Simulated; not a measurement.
# ZnSe/MgS: band offsets and transmission through a thin layer, part 2 of 3

Is the second crystal in ZnSe/MgS a barrier for electrons, for holes, or both? The lead is ZnSe zinc blende(001) and the layer set into it MgS zinc blende(001), on a common net of side 4.059 Å (+0.0 % and +0.7 % against typed lattice constants near PBE's). Layer spacings come from each crystal relaxed along the normal on that net, and the joins take bond lengths estimated from both crystals. The first steps treat the bulk crystals alone.

PBE DFT, plane waves, PAW files (the session's first sound run).

So far, slowest decay in the lead, at its filling level (Å⁻¹): step 6 (T(E) of the stack, stack ZnSe 12 / MgS 2, barrier thickness …) 0.0822.

## (8) Transmission through the layer, stack ZnSe 12 / MgS 6, barrier thickness 8.75 Å

System of this step: ZnSe (12) / MgS (6). The cell holds 18 atoms: 6 Se, 6 Zn, 3 S and 3 Mg. Cell: a = 4.059 Å, b = 4.059 Å, c = 25.742 Å, α = 85.5°, β = 85.5°, γ = 90.0°. Regions: 0: ZnSe, 12 atoms (6 Se and 6 Zn); 1: MgS, 6 atoms (3 S and 3 Mg). The structure's axis is c.

Input file input.yaml:

```yaml
crystal:
  lattice:
    - [4.058792924, 0.0, 0.0]
    - [0.0, 4.058792924, 0.0]
    - [2.029396462, 2.029396462, 25.5818208332]
  atoms:
    - { symbol: Se, position: [0.5, 0.0, 0.0] }
    - { symbol: Zn, position: [0.4720356808, 0.4720356808, 0.0559286384] }
    - { symbol: Se, position: [-0.0559286384, 0.4440713616, 0.1118572768] }
    - { symbol: Zn, position: [-0.0838929576, -0.0838929576, 0.1677859152] }
    - { symbol: Se, position: [0.3881427232, -0.1118572768, 0.2237145536] }
    - { symbol: Zn, position: [0.360178404, 0.360178404, 0.279643192] }
    - { symbol: Se, position: [-0.1677859152, 0.3322140848, 0.3355718304] }
    - { symbol: Zn, position: [-0.1957502344, -0.1957502344, 0.3915004688] }
    - { symbol: Se, position: [0.2762854464, -0.2237145536, 0.4474291072] }
    - { symbol: Zn, position: [0.2483211272, 0.2483211272, 0.5033577456] }
    - { symbol: Se, position: [-0.279643192, 0.220356808, 0.559286384] }
    - { symbol: Zn, position: [-0.3076075112, -0.3076075112, 0.6152150224] }
    - { symbol: S, position: [0.1709508817, -0.3290491183, 0.6580982367] }
    - { symbol: Mg, position: [0.1434035066, 0.1434035066, 0.7131929867] }
    - { symbol: S, position: [-0.3841438684, 0.1158561316, 0.7682877368] }
    - { symbol: Mg, position: [-0.4116912434, -0.4116912434, 0.8233824869] }
    - { symbol: S, position: [0.0607613815, -0.4392386185, 0.8784772369] }
    - { symbol: Mg, position: [0.0332140065, 0.0332140065, 0.933571987] }
kpoints:
  mp_grid: { grid: [6, 6, 1] }
scf:
  occupations: { method: fermi_dirac, width: 0.02585 }
  max_iter: 120
hamiltonian:
  xc: pbe
output:
  eigenvalues: true
  transmission:
    leads: [[5, 7]]
    kpoints: [[0.0, 0.0]]
    e_range: [-2.07, 2.53]
    de: 0.06
  write_potential: true
  write_density: true
  volumetric_format: npy
```

On the command line:

```
dft run input.yaml --threads 8 --pin off --max-ram 20480MiB --backend cpu --events-out ev --progress --plain --runs-dir out
```

Run time: 28 s. Hardware: 8 threads of Arm Neoverse V1, shared host; peak memory 2.6 GiB.

At the listed wavevectors the lead's channels close after -0.63 eV and open again at +0.57 eV (grid energies). At +0.77 eV, 0.2 eV over the upper of these grid energies, the mean transmission is 0.39, and at -0.83 eV it is 0.051. In the worse lead the potential repeats within 12 meV, which the program lets pass.

## (9) T(E) of the stack, stack ZnSe 12 / MgS 8, barrier thickness 11.57 Å

System of this step: ZnSe (12) / MgS (8). The cell holds 20 atoms: 6 Se, 6 Zn, 4 S and 4 Mg. Its edges and angles: a = 4.059 Å, b = 4.059 Å, c = 28.401 Å, α = 90.0°, β = 90.0°, γ = 90.0°. Regions: 0: ZnSe, 12 atoms (6 Se and 6 Zn); 1: MgS, 8 atoms (4 S and 4 Mg). The structure's axis is c.

input.yaml, the sections that differ from step 8:

```yaml
crystal:
  lattice:
    - [4.058792924, 0.0, 0.0]
    - [0.0, 4.058792924, 0.0]
    - [0.0, 0.0, 28.4006688826]
  atoms:
    - { symbol: Se, position: [0.5, 0.0, 0.0] }
    - { symbol: Zn, position: [0.5, 0.5, 0.0503775602] }
    - { symbol: Se, position: [0.0, 0.5, 0.1007551204] }
    - { symbol: Zn, position: [0.0, 0.0, 0.1511326807] }
    - { symbol: Se, position: [0.5, 0.0, 0.2015102409] }
    - { symbol: Zn, position: [0.5, 0.5, 0.2518878011] }
    - { symbol: Se, position: [0.0, 0.5, 0.3022653613] }
    - { symbol: Zn, position: [0.0, 0.0, 0.3526429216] }
    - { symbol: Se, position: [0.5, 0.0, 0.4030204818] }
    - { symbol: Zn, position: [0.5, 0.5, 0.453398042] }
    - { symbol: Se, position: [0.0, 0.5, 0.5037756022] }
    - { symbol: Zn, position: [0.0, 0.0, 0.5541531624] }
    - { symbol: S, position: [0.5, 0.0, 0.5927800944] }
    - { symbol: Mg, position: [0.5, 0.5, 0.6424065321] }
    - { symbol: S, position: [0.0, 0.5, 0.6920329698] }
    - { symbol: Mg, position: [0.0, 0.0, 0.7416594075] }
    - { symbol: S, position: [0.5, 0.0, 0.7912858452] }
    - { symbol: Mg, position: [0.5, 0.5, 0.8409122829] }
    - { symbol: S, position: [0.0, 0.5, 0.8905387206] }
    - { symbol: Mg, position: [0.0, 0.0, 0.9401651583] }
# kpoints, scf, hamiltonian, output: as in step 8
```

Elapsed: 27 s, on 8 threads; peak memory 2.8 GiB; 3.4 min of CPU time.

One spin. The transmission, mean over the listed wavevectors by energy, zero at the Fermi level:

energy (eV), transmission, mean over the listed wavevectors and a bar:
```
   -2.010      0.083 ###
   -1.830      0.057 ##
   -1.590      0.039 #
   -1.410      0.030 #
   -1.230      0.025 #
   -0.990      0.018 #
   -0.810      0.012 
   -0.630      0.001 
   -0.390      0.000 
   -0.210      0.000 
   -0.030      0.000 
    0.210      0.000 
    0.390      0.000 
    0.630      0.102 ###
    0.810      0.210 ######
    0.990      0.306 #########
    1.230      0.451 ##############
    1.410      0.568 #################
    1.590      0.662 ####################
    1.650      0.675 #####################
    1.770      0.555 #################
    2.010      0.978 ##############################
    2.070      0.985 ##############################
    2.190      0.934 ############################
    2.310      0.863 ##########################
    2.430      0.705 #####################
```

At the listed wavevectors the lead's channels close after -0.63 eV and open again at +0.57 eV (grid energies). At +0.77 eV, 0.2 eV over the upper of these grid energies, the mean transmission is 0.19, and at -0.83 eV it is 0.012. In the worse lead the potential repeats within 12 meV, which the program lets pass.

## (10) Transmission through the layer, stack ZnSe 12 / MgS 10, barrier thickness 14.38 Å

System of this step: ZnSe (12) / MgS (10). The cell holds 22 atoms: 6 Se, 6 Zn, 5 S and 5 Mg. Its edges and angles: a = 4.059 Å, b = 4.059 Å, c = 31.351 Å, α = 86.3°, β = 86.3°, γ = 90.0°. Regions: 0: ZnSe, 12 atoms (6 Se and 6 Zn); 1: MgS, 10 atoms (5 S and 5 Mg). The structure's axis is c.

Input file input.yaml:

```yaml
crystal:
  lattice:
    - [4.058792924, 0.0, 0.0]
    - [0.0, 4.058792924, 0.0]
    - [2.029396462, 2.029396462, 31.219516932]
  atoms:
    - { symbol: Se, position: [0.5, 0.0, 0.0] }
    - { symbol: Zn, position: [0.4770855454, 0.4770855454, 0.0458289092] }
    - { symbol: Se, position: [-0.0458289092, 0.4541710908, 0.0916578184] }
    - { symbol: Zn, position: [-0.0687433638, -0.0687433638, 0.1374867276] }
    - { symbol: Se, position: [0.4083421816, -0.0916578184, 0.1833156368] }
    - { symbol: Zn, position: [0.385427727, 0.385427727, 0.229144546] }
    - { symbol: Se, position: [-0.1374867276, 0.3625132724, 0.2749734552] }
    - { symbol: Zn, position: [-0.1604011822, -0.1604011822, 0.3208023645] }
    - { symbol: Se, position: [0.3166843632, -0.1833156368, 0.3666312737] }
    - { symbol: Zn, position: [0.2937699086, 0.2937699086, 0.4124601829] }
    - { symbol: Se, position: [-0.229144546, 0.270855454, 0.4582890921] }
    - { symbol: Zn, position: [-0.2520590006, -0.2520590006, 0.5041180013] }
    - { symbol: S, position: [0.2303713696, -0.2696286304, 0.5392572607] }
    - { symbol: Mg, position: [0.2077985664, 0.2077985664, 0.5844028672] }
    - { symbol: S, position: [-0.3147742368, 0.1852257632, 0.6295484736] }
    - { symbol: Mg, position: [-0.33734704, -0.33734704, 0.67469408] }
    - { symbol: S, position: [0.1400801568, -0.3599198432, 0.7198396865] }
    - { symbol: Mg, position: [0.1175073535, 0.1175073535, 0.7649852929] }
    - { symbol: S, position: [-0.4050654497, 0.0949345503, 0.8101308994] }
    - { symbol: Mg, position: [-0.4276382529, -0.4276382529, 0.8552765058] }
    - { symbol: S, position: [0.0497889439, -0.4502110561, 0.9004221122] }
    - { symbol: Mg, position: [0.0272161407, 0.0272161407, 0.9455677187] }
kpoints:
  mp_grid: { grid: [6, 6, 1] }
scf:
  occupations: { method: fermi_dirac, width: 0.02585 }
  max_iter: 120
hamiltonian:
  xc: pbe
output:
  eigenvalues: true
  transmission:
    leads: [[5, 7]]
    kpoints: [[0.0, 0.0]]
    e_range: [-2.07, 2.53]
    de: 0.06
  write_potential: true
  write_density: true
  volumetric_format: npy
```

The job ended after 36 s (8 threads; peak memory 3.4 GiB).

One spin. Transmission, mean over the listed wavevectors against energy, zero at the Fermi level:

```
energy (eV)  transmission, mean over the listed wavevectors
      -2.07                                          0.0500
      -1.95                                          0.0322
      -1.83                                          0.0223
      -1.71                                          0.0163
      -1.59                                          0.0125
      -1.47                                         0.00994
      -1.35                                         0.00811
      -1.23                                         0.00672
      -1.11                                         0.00558
      -0.99                                         0.00454
      -0.81                                         0.00283
      -0.69                                         0.00126
      -0.57                                               0
      -0.45                                               0
      -0.33                                               0
      -0.21                                               0
      -0.09                                               0
      -0.03                                               0
       0.03                                               0
       0.15                                               0
       0.27                                               0
       0.39                                               0
       0.51                                               0
       0.63                                          0.0432
       0.75                                          0.0835
       0.87                                           0.130
       0.99                                           0.191
       1.11                                           0.274
       1.23                                           0.385
       1.41                                           0.599
       1.53                                           0.744
       1.65                                           0.854
       1.77                                           0.902
       1.89                                           0.878
       2.01                                           0.770
       2.13                                           0.416
       2.25                                           0.629
       2.31                                           0.723
       2.37                                           0.526
       2.49                                           0.883
```

At the listed wavevectors the lead's channels close after -0.63 eV and open again at +0.57 eV (grid energies). At +0.77 eV, 0.2 eV over the upper of these grid energies, the mean transmission is 0.091, and at -0.83 eV it is 0.0030. In the worse lead the potential repeats within 11 meV, which the program lets pass.

## (11) Transmission through the layer, stack ZnSe 12 / MgS 12, barrier thickness 17.2 Å

System of this step: ZnSe (12) / MgS (12). The cell holds 24 atoms: 6 Se, 6 Zn, 6 S and 6 Mg. Its edges and angles: a = 4.059 Å, b = 4.059 Å, c = 34.038 Å, α = 90.0°, β = 90.0°, γ = 90.0°. Regions: 0: ZnSe, 12 atoms (6 Se and 6 Zn); 1: MgS, 12 atoms (6 S and 6 Mg). The structure's axis is c.

Input file input.yaml:

```yaml
crystal:
  lattice:
    - [4.058792924, 0.0, 0.0]
    - [0.0, 4.058792924, 0.0]
    - [0.0, 0.0, 34.0383649814]
  atoms:
    - { symbol: Se, position: [0.5, 0.0, 0.0] }
    - { symbol: Zn, position: [0.5, 0.5, 0.0420336408] }
    - { symbol: Se, position: [0.0, 0.5, 0.0840672816] }
    - { symbol: Zn, position: [0.0, 0.0, 0.1261009224] }
    - { symbol: Se, position: [0.5, 0.0, 0.1681345632] }
    - { symbol: Zn, position: [0.5, 0.5, 0.210168204] }
    - { symbol: Se, position: [0.0, 0.5, 0.2522018448] }
    - { symbol: Zn, position: [0.0, 0.0, 0.2942354856] }
    - { symbol: Se, position: [0.5, 0.0, 0.3362691264] }
    - { symbol: Zn, position: [0.5, 0.5, 0.3783027672] }
    - { symbol: Se, position: [0.0, 0.5, 0.420336408] }
    - { symbol: Zn, position: [0.0, 0.0, 0.4623700488] }
    - { symbol: S, position: [0.5, 0.0, 0.4945992909] }
    - { symbol: Mg, position: [0.5, 0.5, 0.5360062158] }
    - { symbol: S, position: [0.0, 0.5, 0.5774131408] }
    - { symbol: Mg, position: [0.0, 0.0, 0.6188200658] }
    - { symbol: S, position: [0.5, 0.0, 0.6602269907] }
    - { symbol: Mg, position: [0.5, 0.5, 0.7016339157] }
    - { symbol: S, position: [0.0, 0.5, 0.7430408406] }
    - { symbol: Mg, position: [0.0, 0.0, 0.7844477656] }
    - { symbol: S, position: [0.5, 0.0, 0.8258546906] }
    - { symbol: Mg, position: [0.5, 0.5, 0.8672616155] }
    - { symbol: S, position: [0.0, 0.5, 0.9086685405] }
    - { symbol: Mg, position: [0.0, 0.0, 0.9500754655] }
kpoints:
  mp_grid: { grid: [6, 6, 1] }
scf:
  occupations: { method: fermi_dirac, width: 0.02585 }
  max_iter: 120
hamiltonian:
  xc: pbe
output:
  eigenvalues: true
  transmission:
    leads: [[5, 7]]
    kpoints: [[0.0, 0.0]]
    e_range: [-2.07, 2.53]
    de: 0.06
  write_potential: true
  write_density: true
  volumetric_format: npy
```

Elapsed: 36 s, on 8 threads; peak memory 3.6 GiB.

At the listed wavevectors the lead's channels close after -0.63 eV and open again at +0.57 eV (grid energies). At +0.77 eV, 0.2 eV over the upper of these grid energies, the mean transmission is 0.042, and at -0.83 eV it is 7.5e-4. In the worse lead the potential repeats within 10 meV, which the program lets pass.

## (12) T(E) of the stack, stack ZnSe 12 / MgS 14, barrier thickness 20.02 Å

System of this step: ZnSe (12) / MgS (14). The cell holds 26 atoms: 6 Se, 6 Zn, 7 S and 7 Mg. Its edges and angles: a = 4.059 Å, b = 4.059 Å, c = 36.969 Å, α = 86.9°, β = 86.9°, γ = 90.0°. Regions: 0: ZnSe, 12 atoms (6 Se and 6 Zn); 1: MgS, 14 atoms (7 S and 7 Mg). The structure's axis is c.

Input file input.yaml:

```yaml
crystal:
  lattice:
    - [4.058792924, 0.0, 0.0]
    - [0.0, 4.058792924, 0.0]
    - [2.029396462, 2.029396462, 36.8572130308]
  atoms:
    - { symbol: Se, position: [0.5, 0.0, 0.0] }
    - { symbol: Zn, position: [0.4805905508, 0.4805905508, 0.0388188984] }
    - { symbol: Se, position: [-0.0388188984, 0.4611811016, 0.0776377967] }
    - { symbol: Zn, position: [-0.0582283476, -0.0582283476, 0.1164566951] }
    - { symbol: Se, position: [0.4223622033, -0.0776377967, 0.1552755935] }
    - { symbol: Zn, position: [0.4029527541, 0.4029527541, 0.1940944919] }
    - { symbol: Se, position: [-0.1164566951, 0.3835433049, 0.2329133902] }
    - { symbol: Zn, position: [-0.1358661443, -0.1358661443, 0.2717322886] }
[... 14 atom lines left out ...]
    - { symbol: S, position: [-0.4195866818, 0.0804133182, 0.8391733635] }
    - { symbol: Mg, position: [-0.4387067387, -0.4387067387, 0.8774134774] }
    - { symbol: S, position: [0.0421732043, -0.4578267957, 0.9156535913] }
    - { symbol: Mg, position: [0.0230531474, 0.0230531474, 0.9538937052] }
kpoints:
  mp_grid: { grid: [6, 6, 1] }
scf:
  occupations: { method: fermi_dirac, width: 0.02585 }
  max_iter: 120
hamiltonian:
  xc: pbe
output:
  eigenvalues: true
  transmission:
    leads: [[5, 7]]
    kpoints: [[0.0, 0.0]]
    e_range: [-2.07, 2.53]
    de: 0.06
  write_potential: true
  write_density: true
  volumetric_format: npy
```

It took 50 s on 8 threads; peak memory 4.3 GiB; 6.5 min of CPU time.

At the listed wavevectors the lead's channels close after -0.69 eV and open again at +0.57 eV (grid energies). At +0.77 eV, 0.2 eV over the upper of these grid energies, the mean transmission is 0.019, and at -0.89 eV it is 2.3e-4. In the worse lead the potential repeats within 9.7 meV, which the program lets pass.

## (13) Transmission through the layer, stack ZnSe 12 / MgS 16, barrier thickness 22.84 Å

System of this step: ZnSe (12) / MgS (16). The cell holds 28 atoms: 6 Se, 6 Zn, 8 S and 8 Mg. Cell: a = 4.059 Å, b = 4.059 Å, c = 39.676 Å, α = 90.0°, β = 90.0°, γ = 90.0°. Regions: 0: ZnSe, 12 atoms (6 Se and 6 Zn); 1: MgS, 16 atoms (8 S and 8 Mg). The structure's axis is c.

Input file input.yaml:

```yaml
crystal:
  lattice:
    - [4.058792924, 0.0, 0.0]
    - [0.0, 4.058792924, 0.0]
    - [0.0, 0.0, 39.6760610802]
  atoms:
    - { symbol: Se, position: [0.5, 0.0, 0.0] }
    - { symbol: Zn, position: [0.5, 0.5, 0.0360609488] }
    - { symbol: Se, position: [0.0, 0.5, 0.0721218976] }
    - { symbol: Zn, position: [0.0, 0.0, 0.1081828464] }
    - { symbol: Se, position: [0.5, 0.0, 0.1442437952] }
    - { symbol: Zn, position: [0.5, 0.5, 0.180304744] }
    - { symbol: Se, position: [0.0, 0.5, 0.2163656928] }
    - { symbol: Zn, position: [0.0, 0.0, 0.2524266416] }
[... 16 atom lines left out ...]
    - { symbol: S, position: [0.5, 0.0, 0.8505995444] }
    - { symbol: Mg, position: [0.5, 0.5, 0.8861228294] }
    - { symbol: S, position: [0.0, 0.5, 0.9216461144] }
    - { symbol: Mg, position: [0.0, 0.0, 0.9571693993] }
kpoints:
  mp_grid: { grid: [6, 6, 1] }
scf:
  occupations: { method: fermi_dirac, width: 0.02585 }
  max_iter: 120
hamiltonian:
  xc: pbe
output:
  eigenvalues: true
  dos: { projected: true, e_range: [-5, 7], de: 0.05 }
  transmission:
    leads: [[5, 7]]
    kpoints: [[0.0, 0.0]]
    e_range: [-2.07, 2.53]
    de: 0.06
  write_potential: true
  write_density: true
  volumetric_format: npy
checkpoint:
  write: b16.run
  compress: false
  write_wavefunctions: false
```

It took 52 s on 8 threads; peak memory 4.6 GiB; 6.4 min of CPU time.

One spin. The transmission, mean over the listed wavevectors by energy, zero at the Fermi level:

| energy (eV) | transmission, mean over the listed wavevectors |
| --- | --- |
| -2.07 | 0.00771 |
| -1.95 | 0.00287 |
| -1.83 | 0.00132 |
| -1.71 | 7.0e-4 |
| -1.59 | 4.2e-4 |
| -1.47 | 2.7e-4 |
| -1.35 | 1.9e-4 |
| -1.23 | 1.3e-4 |
| -1.11 | 1.0e-4 |
| -0.99 | 7.6e-5 |
| -0.81 | 4.3e-5 |
| -0.69 | 1.6e-5 |
| -0.57 | 0 |
| -0.45 | 0 |
| -0.33 | 0 |
| -0.21 | 0 |
| -0.09 | 0 |
| -0.03 | 0 |
| 0.03 | 0 |
| 0.15 | 0 |
| 0.27 | 0 |
| 0.39 | 0 |
| 0.51 | 1.9e-5 |
| 0.63 | 0.00277 |
| 0.75 | 0.00729 |
| 0.87 | 0.0171 |
| 0.99 | 0.0425 |
| 1.11 | 0.118 |
| 1.23 | 0.362 |
| 1.41 | 0.966 |
| 1.53 | 0.864 |
| 1.65 | 0.768 |
| 1.71 | 0.850 |
| 1.77 | 0.611 |
| 1.89 | 0.204 |
| 2.01 | 0.962 |
| 2.07 | 0.997 |
| 2.13 | 0.920 |
| 2.25 | 0.804 |
| 2.37 | 0.629 |
| 2.49 | 0.755 |

At the listed wavevectors the lead's channels close after -0.69 eV and open again at +0.51 eV (grid energies). At +0.71 eV, 0.2 eV over the upper of these grid energies, the mean transmission is 0.0055, and at -0.89 eV it is 5.7e-5. In the worse lead the potential repeats within 9.2 meV, which the program lets pass.

[end of part 2 of 3]

[Logs are printed without paths, hosts, clocks, repeated set-up lines and the standing remarks that a program may print on its own settings, such as how far it seeks lower states.]

[Hosts, paths, dates, database ids (printed as entryN), source tags and the programs' standing remarks are cut or masked in the printed files.]
